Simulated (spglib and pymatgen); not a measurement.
Space group Pca2₁ (No. 29); a = 5.6411 Å, b = 11.0681 Å, c = 5.7123 Å, α = β = γ = 90.00°

```json
[
 {"atom": "Bi", "site": "4a", "symmetry": "1", "x": "0.4832", "y": "0.1097", "z": "0.3075"},
 {"atom": "I", "site": "4a", "symmetry": "1", "x": "0.0026", "y": "0.3667", "z": "0.3303"},
 {"atom": "O", "site": "4a", "symmetry": "1", "x": "0.2404", "y": "0.0002", "z": "0.0701"},
 {"atom": "O", "site": "4a", "symmetry": "1", "x": "0.1211", "y": "0.2197", "z": "0.4238"},
 {"atom": "O", "site": "4a", "symmetry": "1", "x": "0.3469", "y": "0.7036", "z": "0.0839"},
 {"atom": "O", "site": "4a", "symmetry": "1", "x": "0.2544", "y": "0.4312", "z": "0.1728"}
]
```

### Question
Do the factor-group analysis of the Γ-point phonons.

### Answer
Point group mm2, 24 atoms in the primitive cell, 72 modes. Γ = 18A1 + 18A2 + 18B1 + 18B2. Acoustic: A1 + B1 + B2. IR active: 17A1 + 17B1 + 17B2. Raman active: 17A1 + 18A2 + 17B1 + 17B2. Silent: none. (Labels as in phonopy's character tables, standard setting.)…

### Question
Can this crystal be polar, piezoelectric or chiral, and how many independent tensor components has it?

### Answer
```
Quantity                                                                                Value
------------------------  -------------------------------------------------------------------
Point group                                                                               mm2
Centre of inversion                                                                        no
Chiral (Sohncke) group                                                                     no
Spontaneous polarisation                                                allowed, components z
Dielectric tensor                                       3 independent; non-zero ε11, ε22, ε33
Piezoelectric tensor                          5 independent; non-zero d15, d24, d31, d32, d33
Elastic tensor            9 independent; non-zero C11, C12, C13, C22, C23, C33, C44, C55, C66
```

(Cartesian frame: a along x, b in the xy plane; Voigt indices.)

Structure: Materials Project mp-1191266, relaxed with DFT. (spglib and pymatgen; tolerance 0.01 Å.)
